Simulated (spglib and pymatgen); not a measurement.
```cif
data_Cr2Li2Mo4O16
_chemical_formula_sum 'Li2 Cr2 Mo4 O16'
_space_group_name_H-M_alt 'P-1'
_space_group_IT_number 2
_space_group_name_Hall '-P 1'
_cell_length_a 6.82556
_cell_length_b 7.23754
_cell_length_c 7.52799
_cell_angle_alpha 91.450
_cell_angle_beta 110.334
_cell_angle_gamma 104.894
loop_
_space_group_symop_operation_xyz
  'x, y, z'
  '-x, -y, -z'
loop_
_atom_site_label
_atom_site_type_symbol
_atom_site_symmetry_multiplicity
_atom_site_Wyckoff_symbol
_atom_site_fract_x
_atom_site_fract_y
_atom_site_fract_z
_atom_site_occupancy
Li1 Li 2 i 0.26990 0.95070 0.24540 1
Cr1 Cr 2 i 0.08880 0.39950 0.67780 1
Mo1 Mo 2 i 0.32510 0.47050 0.21170 1
Mo2 Mo 2 i 0.83190 0.07560 0.28330 1
O1 O 2 i 0.07140 0.66090 0.60780 1
O2 O 2 i 0.75320 0.07940 0.03810 1
O3 O 2 i 0.38330 0.44510 0.65970 1
O4 O 2 i 0.74500 0.53320 0.04150 1
O5 O 2 i 0.01700 0.11220 0.66210 1
O6 O 2 i 0.19330 0.63390 0.28140 1
O7 O 2 i 0.22430 0.23160 0.25260 1
O8 O 2 i 0.40920 0.01660 0.67590 1
```

Q: How many optical modes are there at Γ, of which symmetry, and which show in IR and Raman spectra?

A: Point group -1, 24 atoms in the primitive cell, 72 modes. Γ = 36Ag + 36Au. Acoustic: 3Au. IR active: 33Au. Raman active: 36Ag. Silent: none. (Labels as in phonopy's character tables, standard setting.)

Q: Which tensor components does the point group allow?

A: 
| Item | Value |
|---|---|
| Point group | -1 |
| Centre of inversion | yes |
| Chiral (Sohncke) group | no |
| Spontaneous polarisation | forbidden |
| Dielectric tensor | 6 independent; non-zero ε11, ε22, ε33, ε23, ε13, ε12 |
| Piezoelectric tensor | all zero |
| Elastic tensor | 21 independent; non-zero C11, C12, C13, C14, C15, C16, C22, C23, C24, C25, C26, C33, C34, C35, C36, C44, C45, C46, C55, C56, C66 |

(Cartesian frame: a along x, b in the xy plane; Voigt indices.)

Coordinates from mp-1191696 of the Materials Project (computed, not measured). Analysis: spglib and pymatgen, 0.01 Å.
